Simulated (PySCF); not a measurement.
CF$_{3}$O$_{3}$S, doublet, geometry from GFN2-xTB; PBE/cc-pVDZ run with PySCF.

Here is a job for PySCF.
```python
from pyscf import gto, scf, dft

mol = gto.M(
    atom='''
O     1.33325411   -0.33237078    1.18743051
S     0.96999845   -0.04063179   -0.16149096
O     1.09792580    1.29900405   -0.63653397
O     0.91855510   -1.10694867   -1.10857983
C    -0.98006226    0.04105335    0.16316644
F    -1.17550676    0.98824977    1.03556612
F    -1.33314387   -1.12618378    0.62071607
F    -1.53995844    0.30752422   -0.98224630
''',
    basis='cc-pvdz',
    spin=1,
    verbose=4,
)

mf = dft.UKS(mol)
mf.xc = 'pbe'
mf.kernel()
```

Question: What does PySCF print? Leave out banner, timings and long lists.

Answer: 
```
PySCF version 2.14.0

[INPUT] verbose = 4
[INPUT] num. atoms = 8
[INPUT] num. electrons = 73
[INPUT] charge = 0
[INPUT] spin (= nelec alpha-beta = 2S) = 1
[INPUT] symmetry False subgroup None
[INPUT] Mole.unit = angstrom
[INPUT] Symbol           X                Y                Z      unit          X                Y                Z       unit  Magmom
[INPUT]  1 O      1.333254110000  -0.332370780000   1.187430510000 AA    2.519485122351  -0.628089746008   2.243918455853 Bohr   0.0
[INPUT]  2 S      0.969998450000  -0.040631790000  -0.161490960000 AA    1.833031411753  -0.076782955051  -0.305173685993 Bohr   0.0
[INPUT]  3 O      1.097925800000   1.299004050000  -0.636533970000 AA    2.074779067094   2.454761889201  -1.202874872282 Bohr   0.0
[INPUT]  4 O      0.918555100000  -1.106948670000  -1.108579830000 AA    1.735817569322  -2.091829820252  -2.094912265917 Bohr   0.0
[INPUT]  5 C     -0.980062260000   0.041053350000   0.163166440000 AA   -1.852049256422   0.077579587996   0.308339884320 Bohr   0.0
[INPUT]  6 F     -1.175506760000   0.988249770000   1.035566120000 AA   -2.221385833975   1.867521407964   1.956936350678 Bohr   0.0
[INPUT]  7 F     -1.333143870000  -1.126183780000   0.620716070000 AA   -2.519276798943  -2.128178910127   1.172983373416 Bohr   0.0
[INPUT]  8 F     -1.539958440000   0.307524220000  -0.982246300000 AA   -2.910099694812   0.581136552470  -1.856176493867 Bohr   0.0

nuclear repulsion = 562.12651489116
number of shells = 40
number of NR pGTOs = 223
number of NR cGTOs = 116
basis = cc-pvdz
ecp = {}

******** <class 'pyscf.dft.uks.UKS'> ********
method = UKS
initial guess = minao
damping factor = 0
level_shift factor = 0
DIIS = <class 'pyscf.scf.diis.CDIIS'>
diis_start_cycle = 1
diis_space = 8
diis_damp = 0
SCF conv_tol = 1e-09
SCF conv_tol_grad = None
SCF max_cycles = 50
direct_scf = True
direct_scf_tol = 1e-13
number electrons alpha = 37  beta = 36
XC library pyscf.dft.libxc version 7.1.2
    S. Lehtola, C. Steigemann, M. J. T. Oliveira, and M. A. L. Marques,  SoftwareX 7, 1–5 (2018)
XC functionals = pbe
    J. P. Perdew, K. Burke, and M. Ernzerhof,  Phys. Rev. Lett. 77, 3865 (1996)
    J. P. Perdew, K. Burke, and M. Ernzerhof,  Phys. Rev. Lett. 78, 1396 (1997)
    J. P. Perdew, K. Burke, and M. Ernzerhof,  Phys. Rev. Lett. 77, 3865 (1996)
    J. P. Perdew, K. Burke, and M. Ernzerhof,  Phys. Rev. Lett. 78, 1396 (1997)
radial grids:
    Treutler-Ahlrichs [JCP 102, 346 (1995); DOI:10.1063/1.469408] (M4) radial grids

becke partition: Becke, JCP 88, 2547 (1988); DOI:10.1063/1.454033
pruning grids: <function nwchem_prune>
grids dens level: 3
symmetrized grids: False
atomic radii adjust function: <function treutler_atomic_radii_adjust>
small_rho_cutoff = 0
Set gradient conv threshold to 3.16228e-05
tot grids = 118032
init E= -962.711381678488

cycle= 1 E= -960.119050363664  delta_E= 2.59  |g|= 1.18  |ddm|= 2.39
cycle= 2 E= -957.220249678178  delta_E=  2.9  |g|= 2.94  |ddm|= 2.74
cycle= 3 E= -960.614907632406  delta_E= -3.39  |g|= 0.23  |ddm|= 2.28
cycle= 4 E= -960.525053966795  delta_E= 0.0899  |g|= 0.425  |ddm|= 1.26
cycle= 5 E= -960.634628502541  delta_E= -0.11  |g|= 0.103  |ddm|= 1.23
cycle= 6 E= -960.63877926211  delta_E= -0.00415  |g|= 0.052  |ddm|= 0.0836
cycle= 7 E= -960.640118325075  delta_E= -0.00134  |g|= 0.0176  |ddm|= 0.0568
cycle= 8 E= -960.64021130217  delta_E= -9.3e-05  |g|= 0.00819  |ddm|= 0.0144
cycle= 9 E= -960.640241502513  delta_E= -3.02e-05  |g|= 0.00125  |ddm|= 0.00719
cycle= 10 E= -960.640241253647  delta_E= 2.49e-07  |g|= 0.00161  |ddm|= 0.00226
cycle= 11 E= -960.640242318825  delta_E= -1.07e-06  |g|= 0.000327  |ddm|= 0.00163
cycle= 12 E= -960.640242367212  delta_E= -4.84e-08  |g|= 4.4e-05  |ddm|= 0.000309
cycle= 13 E= -960.64024236813  delta_E= -9.18e-10  |g|= 1.79e-05  |ddm|= 5.04e-05
Extra cycle  E= -960.640242367967  delta_E= 1.63e-10  |g|= 2.92e-05  |ddm|= 3.18e-05
converged SCF energy = -960.640242367967  <S^2> = 0.75143734  2S+1 = 2.0014368
```
